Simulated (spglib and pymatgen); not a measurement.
Space group P6/mmm (No. 191); a = b = 5.336 Å, c = 8.637 Å, α = β = 90.00°, γ = 120.00°

```tsv
atom	site	symmetry	x	y	z
Lu	1a	6/mmm	0.0000	0.0000	0.0000
Mn	6i	2mm	0.5000	0.5000	0.2327
Sn	2d	-6m2	0.3333	0.6667	0.5000
Sn	2e	6mm	0.0000	0.0000	0.3327
Ge	2c	-6m2	0.3333	0.6667	0.0000
```

Question: Generate every atomic position in the conventional cell.

Answer: 13 atoms, in fractional coordinates:

```json
[
 {"atom": "Lu", "x": "0.0000", "y": "0.0000", "z": "0.0000"},
 {"atom": "Mn", "x": "0.0000", "y": "0.5000", "z": "0.2327"},
 {"atom": "Mn", "x": "0.0000", "y": "0.5000", "z": "0.7673"},
 {"atom": "Mn", "x": "0.5000", "y": "0.0000", "z": "0.2327"},
 {"atom": "Mn", "x": "0.5000", "y": "0.0000", "z": "0.7673"},
 {"atom": "Mn", "x": "0.5000", "y": "0.5000", "z": "0.2327"},
 {"atom": "Mn", "x": "0.5000", "y": "0.5000", "z": "0.7673"},
 {"atom": "Sn", "x": "0.3333", "y": "0.6667", "z": "0.5000"},
 {"atom": "Sn", "x": "0.6667", "y": "0.3333", "z": "0.5000"},
 {"atom": "Sn", "x": "0.0000", "y": "0.0000", "z": "0.3327"},
 {"atom": "Sn", "x": "0.0000", "y": "0.0000", "z": "0.6673"},
 {"atom": "Ge", "x": "0.3333", "y": "0.6667", "z": "0.0000"},
 {"atom": "Ge", "x": "0.6667", "y": "0.3333", "z": "0.0000"}
]
```

Coordinates from mp-1210833 of the Materials Project (computed, not measured). Worked out with spglib and pymatgen to 0.01 Å.
